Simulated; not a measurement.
Bond stretch in BrCl, singlet.

Calculation: the program with FIC MRCISD+Q on CASSCF(14,8)/cc-pVTZ, cores with 3d frozen.

**Question.** Relative to R = 2.13 Å, what are the energies at R = 1.81, 2.24, 2.35, 4.24 Å?

**Answer.** 70.5 mEh at 1.81 Å, 1.1 mEh at 2.24 Å, 7.3 mEh at 2.35 Å, 76.9 mEh at 4.24 Å.
